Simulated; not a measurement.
A user runs the unnamed code on CuI (Pm-3m, 2 atoms in the cell) and asks whether the run is sound. The aim is a self-consistent single point with DFT, PBEsol, plane waves, default PAW files made with PBE.

Cell that was meant: a = 3.3802 Å, b = 3.3802 Å, c = 3.3802 Å, α = 90.00°, β = 90.00°, γ = 90.00°.

Part of the input:

Input for the unnamed code:
```yaml
  atoms:
    - { symbol: Cu, position: [0.000000, 0.000000, 0.000000] }
    - { symbol: I, position: [0.500000, 0.500000, 0.500000] }
basis:
  ecutrho_ratio: 2
kpoints:
  mp_grid:
    grid: [7, 7, 7]
```

The program printed (abridged):

```
WARN basis.ecutwfc = 420 eV, the default
WARN basis.ecutrho_ratio = 2 (ecutrho = 840 eV) is below the records' recommended cutoff
   [... lines left out ...]
PAW frozen core: I, regenerated for the run's functional, and the local potential with it
Initial density: superposition of atomic densities (neutral atoms: chi_scale 0, normalization atom), corrected by the library's trained network
Initial wavefunctions: pseudopotential atomic-orbital guess
Eigensolver: davidson
Functional: x = pbesol(κ = 0.804, μ = 0.12345679012345678), c = pbesol(β = 0.046)
SCF iter   1: F=—  HF=-14019.811443 eV  |F-HF|=—  |Δ(HF+E_count)|=         —  Δρ=9.25e-3  dr2=1.98e-2  ethr=1.77e-3  ⟨swp⟩=5.4  Hψ=1937  notcnv=0
all-band conjugate gradients solve this SCF's bands
preconditioner: auto → Kerker (q_TF=auto, 2.697 Å⁻¹)
SCF iter   2: F=—  HF=-14019.807860 eV  |F-HF|=—  |Δ(HF+E_count)|=   3.58e-3  Δρ=5.94e-3  dr2=1.26e-2  ethr=5.49e-5  ⟨swp⟩=2.0  Hψ=987  notcnv=0
   [... lines left out ...]
SCF iter   6: F=—  HF=-14019.804366 eV  |F-HF|=—  |Δ(HF+E_count)|=   2.53e-5  Δρ=4.00e-5  dr2=3.56e-7  ethr=2.81e-8  ⟨swp⟩=2.0  Hψ=554  notcnv=0
SCF iter   7: F=—  HF=-14019.804366 eV  |F-HF|=—  |Δ(HF+E_count)|=   1.15e-7  Δρ=2.21e-5  dr2=1.45e-7  ethr=2.78e-10  ⟨swp⟩=6.7  Hψ=1986  notcnv=0
SCF iter   8: F=-14019.804366 eV  HF=-14019.804366 eV  |F-HF|=4.87e-10  |Δ(HF+E_count)|=   1.92e-8  Δρ=2.92e-6  dr2=1.77e-9  ethr=2.78e-10  ⟨swp⟩=4.1  Hψ=1417  notcnv=0
SCF 1 converged in 8 iterations: F = -14019.804366 eV  dr2 = 1.77e-9
Free energy (F): -14019.804366 eV
Internal energy: -14019.735641 eV  (E = F + TS)
E sigma→0 (E₀):  -14019.770003 eV
Entropy (-TS):   -0.068725 eV (-34.362 meV/atom)
Fermi energy:    14.077280 eV
--- Forces (eV/Å), atoms counted from 1 ---
  atom   1  Cu     0.00000000     0.00000000    -0.00000000
  atom   2  I     -0.00000000     0.00000000     0.00000000
--- Stress (GPa, compression-positive) ---
        8.888638       0.000000       0.000000
       -0.000000       8.888638       0.000000
        0.000000       0.000000       8.888638
  P = ⅓ Tr σ = 8.8886 GPa (88.886 kbar)
  The stress holds the Pulay correction, which leaves out the density cutoff's part. Without it, at fixed plane waves, as pw.x and ABINIT print it …
settings of this run that can trade accuracy for cost: basis.ecutrho_ratio < 4. Do not mix this run's numbers with those of runs without the same settings …
```

### Question
Is anything amiss in this input, and did it matter?

### Answer
The run is not sound. The fault is a density cutoff or grid that is too coarse. The charge density holds wave vectors up to twice those of the orbitals (four times the energy cutoff), and augmentation charges need more still. To fix it, restore the density cutoff. The run converged in 8 iterations without an error; against the sound input the free energy drops by 9.0 meV/atom and the pressure goes from 8.45 to 8.89 GPa. The full log also holds (shortened here): “WARN basis.ecutrho_ratio = 2 (ecutrho = 840 eV) is below the records' recommended cutoff”. At a fixed set of plane waves, without the program's Pulay estimate, the pressure is 8.82 GPa against 8.39 GPa.

An input that runs soundly differs in these lines (not the only fix; some lines may just follow from the change or write a value another way):
```diff
-basis:
-  ecutrho_ratio: 2
```

With that input, the run converged in 8 iterations: free energy E − TS (on the zero of these files) -14019.7863 eV; Fermi level (on the code's own zero) 14.08 eV; pressure 8.45 GPa (DFT, PBEsol, plane waves, default PAW files made with PBE).

On the sound input: the starting cell was generated: these elements placed on a structure prototype, without a prior relaxation; it need not be a known phase or ordering of this composition. Spin polarisation is off. With a pressure of about 8 GPa the cell is away from its equilibrium volume at this level. The unnamed code's pressure includes its estimate of the finite-basis (Pulay) stress. The run gives no clean gap (levels at the Fermi energy touch, overlap or are partly filled at this smearing), which alone does not show that the compound is a metal.
